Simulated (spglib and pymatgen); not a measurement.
Total pair distribution g(r) of the ideal crystal, all pairs weighted alike, broadened by a Gaussian of σ = 0.08 Å:

(r (Å), g(r)): (2.4, 0.00); (2.5, 0.01); (2.6, 0.18); (2.7, 1.20); (2.8, 1.66); (2.9, 0.48); (3.0, 0.05); (3.1, 0.35); (3.2, 1.95); (3.3, 4.44); (3.4, 4.75); (3.5, 2.52); (3.6, 0.49); (3.7, 0.02); (3.8, 0.03); (3.9, 0.25); (4.0, 0.76); (4.1, 1.56); (4.2, 1.22); (4.3, 0.25); (4.4, 0.48); (4.5, 2.08); (4.6, 2.53); (4.7, 0.76); (4.8, 0.06); (4.9, 0.09); (5.0, 0.26); (5.1, 0.17); (5.2, 0.17); (5.3, 0.76); (5.4, 0.81); (5.5, 0.30); (5.6, 0.99); (5.7, 2.35); (5.8, 1.90); (5.9, 1.13); (6.0, 1.67)

**Question.** Which structure gives this pair distribution?
(A) Ce2BiO2, I4/mmm (No. 139), a = b = 4.0195 Å, c = 13.2968 Å, α = β = γ = 90.00°
(B) CeZn3Pd2, P6/mmm (No. 191), a = b = 5.3090 Å, c = 4.3190 Å, α = β = 90.00°, γ = 120.00°
(C) CeZnSi, P-6m2 (No. 187), a = b = 4.1646 Å, c = 4.2695 Å, α = β = 90.00°, γ = 120.00°
(D) Ce2ZnBi4, P-4m2 (No. 115), a = b = 4.5814 Å, c = 10.0406 Å, α = β = γ = 90.00°

**Answer.** D, Ce2ZnBi4, P-4m2 (No. 115), a = b = 4.5814 Å, c = 10.0406 Å, α = β = γ = 90.00°

Other candidates: Ce2BiO2, DFT-relaxed, Materials Project mp-23003; CeZn3Pd2, DFT-relaxed, Materials Project mp-13118; CeZnSi, DFT-relaxed, Materials Project mp-1226464.

Structure: Materials Project mp-1226818, relaxed with DFT. Analysis: spglib and pymatgen, 0.01 Å.
